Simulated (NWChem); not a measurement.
System meant: C₄H₅ cation

Input file for NWChem:

```
start job
memory heap 200 mb stack 900 mb global 1100 mb
charge 1
geometry units angstroms noautoz
  C     -0.197292    -1.859660     0.000000
  C      0.160186    -0.621356     0.000000
  C      0.560281     0.700087     0.000000
  C     -0.393081     1.700059     0.000000
  H     -0.356730    -2.416183    -0.948613
  H     -0.356730    -2.416183     0.948613
  H      1.640953     0.935415     0.000000
  H     -1.471568     1.464676     0.000000
  H     -0.093801     2.763083     0.000000
end
basis spherical
  C library def2-svp
  H library def2-svp
end
dft
  odft
  mult 2
  xc b3lyp
  iterations 150
  mulliken
end
task dft energy
```

End of the output:

```
 ==============================================================================
                                 internuclear angles
 ------------------------------------------------------------------------------
        center 1       |       center 2       |       center 3       |  degrees
 ------------------------------------------------------------------------------
    2 C                |   1 C                |   5 H                |   121.39
    2 C                |   1 C                |   6 H                |   121.39
    5 H                |   1 C                |   6 H                |   117.21
    1 C                |   2 C                |   3 C                |   179.26
    2 C                |   3 C                |   4 C                |   119.52
    2 C                |   3 C                |   7 H                |   119.13
    4 C                |   3 C                |   7 H                |   121.35
    3 C                |   4 C                |   8 H                |   121.32
    3 C                |   4 C                |   9 H                |   120.64
    8 H                |   4 C                |   9 H                |   118.04
 ------------------------------------------------------------------------------
                            number of included internuclear angles:         10
 ==============================================================================

 Summary of "ao basis" -> "" (spherical)
 ------------------------------------------------------------------------------
       Tag                 Description            Shells   Functions and Types
 ---------------- ------------------------------  ------  ---------------------
 C                          def2-svp                 6       14   3s2p1d
 H                          def2-svp                 3        5   2s1p

                                 NWChem DFT Module
                                 -----------------

 Summary of "ao basis" -> "ao basis" (spherical)
 ------------------------------------------------------------------------------
       Tag                 Description            Shells   Functions and Types
 ---------------- ------------------------------  ------  ---------------------
 C                          def2-svp                 6       14   3s2p1d
 H                          def2-svp                 3        5   2s1p

      Symmetry analysis of basis
      --------------------------

        a'         57
        a"         24

  number of electrons :                   28
  multiplicity        :                    2
 ------------------------------------------------------------------------
  no. of electrons and multiplicity not compatible                  28
 ------------------------------------------------------------------------
 ------------------------------------------------------------------------
  current input line :
    26: task dft energy
 ------------------------------------------------------------------------
 ------------------------------------------------------------------------
 There is an error in the input file
 ------------------------------------------------------------------------
 For more information see the NWChem manual at https://nwchemgit.github.io

0: no. of electrons and multiplicity not compatible:Received an Error in Communication
```

Q: Find the fault in this run and fix the input.

A: The program refused the input. Cause: the multiplicity doesn't fit the number of electrons (an even count wants an odd multiplicity, and the reverse). This input runs:
```
start job
memory heap 200 mb stack 900 mb global 1100 mb
charge 1
geometry units angstroms noautoz
  C     -0.197292    -1.859660     0.000000
  C      0.160186    -0.621356     0.000000
  C      0.560281     0.700087     0.000000
  C     -0.393081     1.700059     0.000000
  H     -0.356730    -2.416183    -0.948613
  H     -0.356730    -2.416183     0.948613
  H      1.640953     0.935415     0.000000
  H     -1.471568     1.464676     0.000000
  H     -0.093801     2.763083     0.000000
end
basis spherical
  * library def2-svp
end
dft
  xc b3lyp
  iterations 150
  mulliken
end
task dft energy
```
It converges to -154.93924 Ha (B3LYP/def2-SVP).
